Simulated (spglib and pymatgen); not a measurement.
Simulated powder pattern, Cu Kα1, λ = 1.54056 Å (kinematic, ideal powder, no thermal factors, no anomalous dispersion; the 14 strongest lines at most, above 1 %, up to 2θ = 90°):

```json
[
 {"2θ (°)": "26.66", "I/Imax (%)": "1.5"},
 {"2θ (°)": "32.80", "I/Imax (%)": "16"},
 {"2θ (°)": "38.06", "I/Imax (%)": "10"},
 {"2θ (°)": "42.76", "I/Imax (%)": "100"},
 {"2θ (°)": "47.07", "I/Imax (%)": "54"},
 {"2θ (°)": "58.56", "I/Imax (%)": "7.5"},
 {"2θ (°)": "62.06", "I/Imax (%)": "3.0"},
 {"2θ (°)": "65.46", "I/Imax (%)": "9.8"},
 {"2θ (°)": "72.00", "I/Imax (%)": "4.4"},
 {"2θ (°)": "75.18", "I/Imax (%)": "33"},
 {"2θ (°)": "81.40", "I/Imax (%)": "7.4"},
 {"2θ (°)": "84.47", "I/Imax (%)": "6.4"},
 {"2θ (°)": "87.52", "I/Imax (%)": "2.8"}
]
```

Task: Which structure gives this pattern?
(A) MnBr2, P-3m1 (No. 164), a = b = 3.8714 Å, c = 6.4834 Å, α = β = 90.00°, γ = 120.00°
(B) Mg2Ge, Fm-3m (No. 225), a = b = c = 6.3686 Å, α = β = γ = 90.00°
(C) Mn3Si, Fm-3m (No. 225), a = b = c = 5.6438 Å, α = β = γ = 90.00°
(D) MnGe, P2₁3 (No. 198), a = b = c = 4.7250 Å, α = β = γ = 90.00°

Result: D, MnGe, P2₁3 (No. 198), a = b = c = 4.7250 Å, α = β = γ = 90.00°

Other candidates: MnBr2, DFT-relaxed, Materials Project mp-28306; Mg2Ge, DFT-relaxed, Materials Project mp-408; Mn3Si, DFT-relaxed, Materials Project mp-20211.

The structure is the DFT-relaxed one (GGA, GGA+U or r2SCAN) of Materials Project entry mp-1078464. By spglib and pymatgen, symprec 0.01 Å.
